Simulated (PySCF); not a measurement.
SMILES Br[Si](Br)Br (Br₃Si), doublet at its PBE0/def2-SVP optimised geometry (Å):

```
4

Br    -1.4911     1.0458     0.0000
Si    -0.7335    -1.0458     0.0000
Br     1.4911    -1.0458     0.0000
Br    -1.4915    -2.1278    -1.7900
```

Calculation: unrestricted PBE0/def2-TZVP run with PySCF 2.14.0.

Map of the log10 of the electron density (e/bohr³), floored at −4 on the plane z = 1.2 Å:

```
|00000000000000000000000000000|
|00000011111100000000000000000|
|00001122222211000000000000000|
|00112334443332100000000000000|
|01223445555443210000000000000|
|01334566666554321000000000000|
|12345677777665432000000000000|
|23456788888765432100000000000|
|23567889998876543210000000000|
|24567899999876543221111000000|
|34567899999876543332222210000|
|24567899999876544444443321100|
|23567889998876554455554432100|
|23456788888876655566666543210|
|13456677888776666677777654321|
|12345667788877767788887765421|
|01234567788887777889998775432|
|01234567888888778899999876532|
|01234567889988888899999876532|
|00134567889988888899999876532|
|00124567888888878899998876432|
|00123456788887777788888765431|
|00123456677777666777877654321|
|00012345666666656666766554310|
|00012334555555545555555443210|
|00001223444444433444444332100|
|00000122333333222333332211000|
|00000001122222111122221100000|
|00000000011100000000000000000|
```
Scale: ten equal steps from -4.00 (start of '0') to -1.34 (end of '9'), in the order '0123456789'; x runs from -3.50 to 3.50, y from -3.50 (bottom) to 3.50 (top).
